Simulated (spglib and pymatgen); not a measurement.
This cell was written in a non-standard basis with a shifted origin.

```
CELL_PARAMETERS angstrom
      0.39486     8.50563    12.45470
    -10.42824    -9.25216    -4.22016
      6.20956    -1.14329    -3.74006
ATOMIC_POSITIONS crystal
  Cu 0.60396 0.36083 0.96685
  Cu 0.41316 0.05731 0.27605
  Cu 0.12968 0.27383 0.90557
  Cu 0.71344 0.97031 0.98933
  Lu 0.54498 0.37970 0.33231
  Lu 0.37752 0.44382 0.72897
  Lu 0.32102 0.88732 0.60835
  Lu 0.61672 0.95144 0.46817
  S  0.80508 0.21285 0.15272
  S  0.66310 0.15635 0.45424
  S  0.95536 0.61590 0.74074
  S  0.21052 0.11829 0.50166
  S  0.44344 0.68392 0.79684
  S  0.90674 0.64722 0.19212
  S  0.18154 0.17479 0.02918
  S  0.55470 0.71524 0.40810
```

Q: Determine the space group and list the independent atoms.

A: Orthorhombic, point group 222, Pearson symbol oP16; the primitive cell holds 16 atoms. Sites, in one of the equivalent choices of origin:

Space group P2₁2₁2₁ (No. 19); a = 3.9320 Å, b = 6.1962 Å, c = 13.1821 Å, α = β = γ = 90.00°

| atom | site | symmetry | x | y | z |
|---|---|---|---|---|---|
| Lu | 4a | 1 | 0.2179 | 0.2462 | 0.1342 |
| Cu | 4a | 1 | 0.2065 | 0.1518 | 0.4436 |
| S | 4a | 1 | 0.2218 | 0.0190 | 0.7927 |
| S | 4a | 1 | 0.7160 | 0.0157 | 0.0400 |

Coordinates from mp-1105845 of the Materials Project (computed, not measured). Worked out with spglib and pymatgen to 0.01 Å.
